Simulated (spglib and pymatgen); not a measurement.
This cell was written in a non-standard basis with a shifted origin.

```yaml
crystal:
  lattice:
    - [-4.03824, -4.03824, 11.97848]
    - [8.07648, 0.00000, 0.00000]
    - [0.00000, 8.07648, 0.00000]
  atoms:
    - { symbol: Fe, position: [0.75488, 0.20967, 0.43163] }
    - { symbol: Fe, position: [0.86900, 0.51175, 0.60015] }
    - { symbol: Fe, position: [0.86900, 0.15527, 0.24367] }
    - { symbol: Fe, position: [0.86900, 0.87797, 0.10015] }
    - { symbol: Fe, position: [0.75488, 0.70967, 0.57537] }
    - { symbol: Fe, position: [0.86900, 0.65527, 0.87745] }
    - { symbol: Fe, position: [0.68716, 0.46708, 0.33278] }
    - { symbol: Fe, position: [0.68716, 0.74080, 0.83278] }
    - { symbol: Fe, position: [0.05084, 0.64892, 0.51462] }
    - { symbol: Fe, position: [0.98312, 0.82379, 0.68949] }
    - { symbol: Fe, position: [0.86900, 0.23445, 0.74367] }
    - { symbol: Fe, position: [0.75488, 0.06593, 0.93163] }
    - { symbol: Fe, position: [0.86900, 0.01175, 0.52097] }
    - { symbol: Fe, position: [0.86900, 0.94486, 0.81056] }
    - { symbol: Fe, position: [0.75488, 0.56593, 0.07537] }
    - { symbol: Fe, position: [0.86900, 0.37797, 0.02097] }
    - { symbol: Fe, position: [0.05084, 0.92264, 0.01462] }
    - { symbol: Fe, position: [0.68716, 0.96708, 0.60650] }
    - { symbol: Fe, position: [0.98312, 0.32379, 0.54575] }
    - { symbol: Fe, position: [0.86900, 0.73445, 0.37745] }
    - { symbol: Fe, position: [0.68716, 0.24080, 0.10650] }
    - { symbol: Fe, position: [0.86900, 0.44486, 0.31056] }
    - { symbol: Fe, position: [0.98312, 0.68005, 0.18949] }
    - { symbol: Fe, position: [0.05084, 0.14892, 0.78834] }
    - { symbol: Fe, position: [0.05084, 0.42264, 0.28834] }
    - { symbol: Fe, position: [0.98312, 0.18005, 0.04575] }
    - { symbol: La, position: [0.50434, 0.60007, 0.46577] }
    - { symbol: La, position: [0.66072, 0.84072, 0.20642] }
    - { symbol: La, position: [0.50434, 0.92499, 0.79069] }
    - { symbol: La, position: [0.07728, 0.54900, 0.91470] }
    - { symbol: La, position: [0.07728, 0.04900, 0.41470] }
    - { symbol: La, position: [0.23366, 0.96473, 0.83043] }
    - { symbol: La, position: [0.50434, 0.10007, 0.29069] }
    - { symbol: La, position: [0.23366, 0.46473, 0.65535] }
    - { symbol: La, position: [0.50434, 0.42499, 0.96577] }
    - { symbol: La, position: [0.23366, 0.78965, 0.33043] }
    - { symbol: La, position: [0.66072, 0.34072, 0.70642] }
    - { symbol: La, position: [0.23366, 0.28965, 0.15535] }
    - { symbol: Pb, position: [0.36900, 0.19486, 0.56056] }
    - { symbol: Pb, position: [0.36900, 0.69486, 0.06056] }
```

Q: Determine the space group and list the independent atoms.

A: Tetragonal, point group 4/mmm, Pearson symbol tI80; the primitive cell holds 40 atoms. Sites, in one of the equivalent choices of origin:

Space group I4/mcm (No. 140); a = b = 8.076 Å, c = 23.957 Å, α = β = γ = 90.00°

| atom | site | symmetry | x | y | z |
|---|---|---|---|---|---|
| La | 8f | 4.. | 0.0000 | 0.0000 | 0.1041 |
| La | 16l | ..m | 0.3375 | 0.1625 | 0.1823 |
| Fe | 4d | m.mm | 0.0000 | 0.5000 | 0.0000 |
| Fe | 16k | m.. | 0.0669 | 0.2104 | 0.0000 |
| Fe | 16l | ..m | 0.3219 | 0.1781 | 0.0571 |
| Fe | 16l | ..m | 0.1131 | 0.3869 | 0.0909 |
| Pb | 4a | 422 | 0.0000 | 0.0000 | 0.2500 |

The structure is the DFT-relaxed one (GGA, GGA+U or r2SCAN) of Materials Project entry mp-1196549. (spglib and pymatgen; tolerance 0.01 Å.)
